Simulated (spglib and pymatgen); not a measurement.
## Pr(FeSb$_{3}$)$_{4}$ structure problem

Pr(FeSb₃)₄: cubic, a = 9.1401 Å, b = 9.1401 Å, c = 9.1401 Å, α = 90.00°, β = 90.00°, γ = 90.00°.

Task: Give the spacings of the planes (332) and (2 1 -2) and the angle between them.

Result: d(332) = 1.949 Å, d(2 1 -2) = 3.047 Å, angle between normals 69.2°; both lie in the zone [-8 10 -3].

Task: Give the spacings of the planes (1 -1 1) and (321) and the angle between them.

Result: d(1 -1 1) = 5.277 Å, d(321) = 2.443 Å, angle between normals 72.0°; both lie in the zone [-3 2 5].

Task: Give the spacings of the planes (2 3 -1) and (201) and the angle between them.

Result: d(2 3 -1) = 2.443 Å, d(201) = 4.088 Å, angle between normals 69.0°; both lie in the zone [3 -4 -6].

Coordinates from mp-1188509 of the Materials Project (computed, not measured). By spglib and pymatgen, symprec 0.01 Å.
